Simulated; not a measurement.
## Input and output of a self-consistent single point for TeO₂ (R-3m, 3 atoms in the cell) (unnamed code)

Level of theory: PBE, harder PAW files (source: dft) (plane waves; the unnamed code).

Input:

Input for the unnamed code:
```yaml
crystal:
  lattice:
    - [1.598303, 0.922780, 4.845610]
    - [-1.598303, 0.922780, 4.845610]
    - [0.000000, -1.845562, 4.845610]
  atoms:
    - { symbol: Te, position: [0.000000, 0.000000, 0.000000] }
    - { symbol: O, position: [0.252000, 0.252000, 0.252000] }
    - { symbol: O, position: [0.748000, 0.748000, 0.748000] }
basis:
  ecutwfc: 930.0 eV
kpoints:
  mp_grid:
    grid: [12, 12, 12]
hamiltonian:
  xc: pbe
  pseudopotentials:
    kind: paw
    source: dft
scf:
  occupations:
    method: cold
    width: 0.05 eV
output:
  forces: true
  eigenvalues: true
  stress: true
```

Output (repeated stretches shortened):

```
WARN dft: RAYON_NUM_THREADS=1 ignored (pool sized by the plan → 1); use --threads N
basis.fft_grid_basis auto: the FFT boxes are laid along the combinations [[1, 0, -1], [0, 1, -1], [0, 0, 1]] of the cell's own vectors, 3.197, 3.197 and 5.185 …
Pseudopotentials: kind: paw
Pseudopotential: Te, paw, valence charge 16
Pseudopotential: O, paw, valence charge 6
Crystal: 3 atoms, lattice volume = 42.880 Å³
Basis set: ecut = 930 eV, 2701 PW (Γ), FFT grids on a1−a3, a2−a3, a3, exchange–correlation on 72×72×120 points (8 copies of the dense FFT grid, shifted against one another)
Bands: 18, of which v1, the nominal top of the filled ones, is band 14 counted from 1 (13 counted from 0)
Symmetry: 12 space group operations
Space group: R-3m (ITA 166), of the structure as read, at distance tolerance 3.5e-5 Å
k-points: 189 of 1728
Initial density: superposition of atomic densities (chi_scale 0.1, normalization cell, long waves kept (reshape's long-wave potential 0.16 eV rms))
Initial wavefunctions: pseudopotential atomic-orbital guess
Eigensolver: davidson
Functional: x = pbe(κ = 0.804, μ = 0.2195149727645171), c = pbe(β = 0.06672455060314922)
SCF iter   1: F=—  HF=-8113.666047 eV  |F-HF|=—  |Δ(HF+E_count)|=         —  Δρ=5.18e-2  dr2=9.61e-1  ethr=3.10e-3  ⟨swp⟩=8.0  Hψ=21653  notcnv=0
all-band conjugate gradients solve this SCF's bands
preconditioner: auto → none
SCF iter   2: F=—  HF=-8113.487127 eV  |F-HF|=—  |Δ(HF+E_count)|=   1.79e-1  S|Δr|=   3.53e-6  Δρ=3.49e-2  dr2=2.89e-1  ethr=3.10e-3  ⟨swp⟩=3.3  Hψ=7965  notcnv=0
preconditioner: auto → LDOS
SCF iter   3: F=—  HF=-8113.435425 eV  |F-HF|=—  |Δ(HF+E_count)|=   5.17e-2  S|Δr|=    0.00e0  Δρ=9.23e-3  dr2=1.44e-2  ethr=1.03e-3  ⟨swp⟩=3.0  Hψ=5207  notcnv=0
SCF iter   4: F=—  HF=-8113.437778 eV  |F-HF|=—  |Δ(HF+E_count)|=   2.35e-3  S|Δr|=    0.00e0  Δρ=1.93e-3  dr2=9.64e-4  ethr=5.13e-5  ⟨swp⟩=2.5  Hψ=5716  notcnv=0
SCF iter   5: F=—  HF=-8113.437663 eV  |F-HF|=—  |Δ(HF+E_count)|=   1.15e-4  S|Δr|=    0.00e0  Δρ=3.71e-4  dr2=1.72e-5  ethr=3.44e-6  ⟨swp⟩=2.1  Hψ=6006  notcnv=0
SCF iter   6: F=—  HF=-8113.437606 eV  |F-HF|=—  |Δ(HF+E_count)|=   5.71e-5  S|Δr|=    0.00e0  Δρ=5.33e-5  dr2=5.51e-7  ethr=6.15e-8  ⟨swp⟩=2.0  Hψ=6137  notcnv=0
SCF iter   7: F=-8113.437606 eV  HF=-8113.437606 eV  |F-HF|=3.61e-9  |Δ(HF+E_count)|=   4.31e-7  S|Δr|=    0.00e0  Δρ=5.84e-6  dr2=4.37e-9  ethr=3.57e-10  ⟨swp⟩=9.0  Hψ=22242  notcnv=0
SCF 1 converged in 7 iterations: F = -8113.437606 eV  dr2 = 4.37e-9
SCF converged after 7 iterations
Stability not checked (fill_not_monotonic)
Free energy (F): -8113.437606 eV
Harris-Foulkes:  -8113.437606 eV  (|F-HF|=3.61e-9)
Internal energy: -8113.437881 eV  (E = F + TS)
E sigma→0 (E₀):  -8113.437698 eV
Entropy (-TS):   0.000274 eV (0.091 meV/atom)
Fermi energy:    10.373503 eV
--- Per-component energies (eV) ---
  E_band       = -245.574538
  E_kinetic    = 1052.612155
  E_local      = -2469.280937  (includes V_loc(G=0)·N_el)
  E_nonlocal   = -332.351924
  E_hartree    = 957.000653
  E_xc         = -583.793975
  E_vxc        = -421.041462  (∫ρ·V_xc dr)
  E_paw        = -4502.967541  (= ΣΔE_a)
  E_vpaw       = 10.485559  (= ΣTr[D̂ρ^β])
  E_aug_tail   = -0.000002  (compensation charges beyond the density's cutoff)
  E_ewald      = -2234.656311
  E_smearing   = 0.000274  (= −TS)
  E_closure    = 0.000000  (closes the sum)
  Σ components = -8113.437606   (vs F -8113.437606, Δ=0.00e0)
--- Forces (eV/Å), atoms counted from 1 ---
  atom   1  Te    -0.00000000    -0.00000000    -0.00000000
  atom   2  O     -0.00000000     0.00000001    -0.08767175
  atom   3  O      0.00000000    -0.00000001     0.08767175
  max |Σ_I F_I| component: 1.39e-17 eV/Å
--- Stress (GPa, compression-positive) ---
       25.075247       0.000000       0.000000
        0.000000      25.075247       0.000002
        0.000000       0.000002       2.922034
  P = ⅓ Tr σ = 17.6908 GPa (176.908 kbar)
  The stress holds the Pulay correction. Without it, at fixed plane waves, as pw.x and ABINIT print it: P = 17.6815 GPa
--- Band table (eV; the first three rows and the last of 189) ---
  k-point 0: bands = ["-28.3657", "-28.3657", "-28.3457", "-28.2944", "-28.2944", "-10.7641", "-8.3628", "0.2295", "6.5241", "6.5241", "6.8585", "6.8585", "7.8093", "7.8612", "10.3850", "14.1821", "14.1821", "19.4265"]
  k-point 1: bands = ["-28.3664", "-28.3615", "-28.3431", "-28.2971", "-28.2948", "-10.6765", "-8.3278", "0.1635", "5.8567", "6.2715", "6.5432", "6.9652", "7.7589", "8.4417", "10.8400", "13.8561", "14.3025", "19.5366"]
  k-point 2: bands = ["-28.3694", "-28.3500", "-28.3350", "-28.3044", "-28.2960", "-10.4205", "-8.2361", "-0.0632", "4.8564", "5.8203", "5.8933", "7.0383", "7.6400", "9.2484", "11.6718", "13.3995", "14.5943", "19.4918"]
  k-point 188: bands = ["-28.3657", "-28.3657", "-28.3456", "-28.2944", "-28.2944", "-10.6338", "-8.5942", "0.4898", "6.4199", "6.4199", "6.5312", "6.9517", "6.9517", "9.3505", "10.3445", "14.2597", "14.2597", "20.5133"]
```

The run converged in 7 iterations.

The starting cell was generated: these elements placed on a structure prototype, without a prior relaxation; it need not be a known phase or ordering of this composition. Its lattice was rescaled by a random factor within 2.5 % of one. Spin-orbit coupling is off. With a pressure of about 18 GPa the cell is away from its equilibrium volume at this level. The unnamed code's pressure includes its estimate of the finite-basis (Pulay) stress. The run gives no clean gap (levels at the Fermi energy touch, overlap or are partly filled at this smearing), which alone does not show that the compound is a metal.
